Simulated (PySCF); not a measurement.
Gas-phase reaction: BH2 + NH2 ⇌ HBNH + 2 H

Computed with PySCF (xtb for GFN2) and rigid-rotor harmonic-oscillator thermochemistry at 1 bar. † marks an energy on the PBE0/def2-TZVP geometry and frequencies; other levels use their own. MP2 and CCSD(T) freeze the core. Open shells (unrestricted): BH2 (multiplicity 2), NH2 (multiplicity 2), H (multiplicity 2); the rest are closed-shell singlets. GFN2 has no spin-polarisation term. HBNH: computed as isolated molecules; such fragments, hydroxides, amides, oligomers or adducts are transient or little studied in the gas. MP2 isn't extrapolated to the basis-set limit. CCSD(T) isn't extrapolated to the basis-set limit.

```csv
level,"ΔH°(298 K), kJ"
CCSD(T)/def2-SVP†,-43
GFN2-xTB,?
HF/def2-TZVP†,31
MP2/def2-SVP†,?
MP2/def2-TZVPP†,?
PBE/def2-SVP,-65
PBE/def2-TZVP†,-45
PBE0/def2-QZVP†,?
```

**Question.** Some entries are withheld; supply them.

**Answer.** 
- GFN2-xTB, ΔH°(298 K), kJ: -71
- MP2/def2-SVP†, ΔH°(298 K), kJ: -87
- MP2/def2-TZVPP†, ΔH°(298 K), kJ: -63
- PBE0/def2-QZVP†, ΔH°(298 K), kJ: -17
